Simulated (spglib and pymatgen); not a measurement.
```yaml
crystal:
  lattice:
    - [-1.96437, 1.96437, 5.03756]
    - [1.96437, -1.96437, 5.03756]
    - [1.96437, 1.96437, -5.03756]
  atoms:
    - { symbol: Tb, position: [0.00000, 0.00000, 0.00000] }
    - { symbol: Co, position: [0.75000, 0.25000, 0.50000] }
    - { symbol: Co, position: [0.25000, 0.75000, 0.50000] }
    - { symbol: Ge, position: [0.62868, 0.62868, 0.00000] }
    - { symbol: Ge, position: [0.37132, 0.37132, 0.00000] }
```

**Question.** Give the reciprocal lattice vectors (with 2π) and the volume of the Brillouin zone.

**Answer.** rows in 1/Å:
```
0.0000  1.5993  0.6236
1.5993  0.0000  0.6236
1.5993  1.5993  0.0000
```

Zone volume 3.190 Å⁻³.

**Question.** Reduce the Γ-centred 12×12×12 Monkhorst–Pack mesh by symmetry and time reversal: how many points are left?

**Answer.** 163 of 1728.

**Question.** Which high-symmetry points and path would a band plot use?

**Answer.** One answer among several that fit: the path of Hinuma et al. (seekpath, lattice type tI2): Γ–X, X–P, P–N, N–Γ, Γ–M, M–S, S_0–Γ, X–R, G–M.

```json
[
 {"point": "Γ", "k1": "0.0000", "k2": "0.0000", "k3": "0.0000"},
 {"point": "X", "k1": "0.0000", "k2": "0.0000", "k3": "0.5000"},
 {"point": "P", "k1": "0.2500", "k2": "0.2500", "k3": "0.2500"},
 {"point": "N", "k1": "0.0000", "k2": "0.5000", "k3": "0.0000"},
 {"point": "M", "k1": "0.5000", "k2": "0.5000", "k3": "-0.5000"},
 {"point": "S", "k1": "0.2880", "k2": "0.7120", "k3": "-0.2880"},
 {"point": "S_0", "k1": "-0.2880", "k2": "0.2880", "k3": "0.2880"},
 {"point": "R", "k1": "-0.0760", "k2": "0.0760", "k3": "0.5000"},
 {"point": "G", "k1": "0.5000", "k2": "0.5000", "k3": "-0.0760"}
]
```

Coordinates from mp-3709 of the Materials Project (computed, not measured). (spglib and pymatgen; tolerance 0.01 Å.)
